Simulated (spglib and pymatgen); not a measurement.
**Cs3Mo2Br9: one structure**

Space group P6₃/mmc (No. 194); a = b = 7.7346 Å, c = 18.7781 Å, α = β = 90.00°, γ = 120.00°

```json
[
 {"atom": "Cs", "site": "4f", "symmetry": "3m.", "x": "0.3333", "y": "0.6667", "z": "0.0697"},
 {"atom": "Cs", "site": "2b", "symmetry": "-6m2", "x": "0.0000", "y": "0.0000", "z": "0.2500"},
 {"atom": "Mo", "site": "4f", "symmetry": "3m.", "x": "0.6667", "y": "0.3333", "z": "0.1744"},
 {"atom": "Br", "site": "12k", "symmetry": ".m.", "x": "0.3531", "y": "0.1766", "z": "0.0950"},
 {"atom": "Br", "site": "6h", "symmetry": "mm2", "x": "0.5020", "y": "0.0040", "z": "0.2500"}
]
```

Question: List the spots of the zero-order Laue zone for the beam along [001].

Answer: one of each Friedel pair, out to 0.52 1/Å (kinematic intensities, thin crystal, no double diffraction; above 0.5 % of the strongest):

| hkl | g (1/Å) | d (Å) | I (%) |
|---|---|---|---|
| 100 | 0.149 | 6.698 | 4.5 |
| 1 -1 0 | 0.149 | 6.698 | 4.5 |
| 010 | 0.149 | 6.698 | 4.5 |
| 2 -1 0 | 0.259 | 3.867 | 21 |
| 110 | 0.259 | 3.867 | 21 |
| 1 -2 0 | 0.259 | 3.867 | 21 |
| 200 | 0.299 | 3.349 | 1.3 |
| 2 -2 0 | 0.299 | 3.349 | 1.3 |
| 020 | 0.299 | 3.349 | 1.3 |
| 300 | 0.448 | 2.233 | 8.3 |
| 3 -3 0 | 0.448 | 2.233 | 8.3 |
| 030 | 0.448 | 2.233 | 8.3 |
| 4 -2 0 | 0.517 | 1.934 | 100 |
| 220 | 0.517 | 1.934 | 100 |
| 2 -4 0 | 0.517 | 1.934 | 100 |

Structure: Materials Project mp-23015, relaxed with DFT. Worked out with spglib and pymatgen to 0.01 Å.
